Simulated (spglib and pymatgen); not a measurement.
```yaml
crystal:
  lattice:
    - [22.42883, 0.00000, 0.00000]
    - [0.00000, 2.89226, 2.95160]
    - [0.00000, -2.89226, 2.95160]
  atoms:
    - { symbol: Sn, position: [0.43491, 0.25846, 0.75846] }
    - { symbol: Sn, position: [0.56509, 0.75846, 0.25846] }
    - { symbol: S, position: [0.45177, 0.70754, 0.20754] }
    - { symbol: S, position: [0.54823, 0.20754, 0.70754] }
```

Question: Give the reciprocal lattice vectors (with 2π) and the volume of the Brillouin zone.

Answer: rows in 1/Å:
```
 0.2801   0.0000   0.0000
 0.0000   1.0862   1.0644
 0.0000  -1.0862   1.0644
```

Zone volume 0.6477 Å⁻³.

Question: How many irreducible k-points remain of a Γ-centred 1×11×11 mesh, with time reversal?

Answer: 36 of 121.

Structure: Materials Project mp-554134, relaxed with DFT. (spglib and pymatgen; tolerance 0.01 Å.)
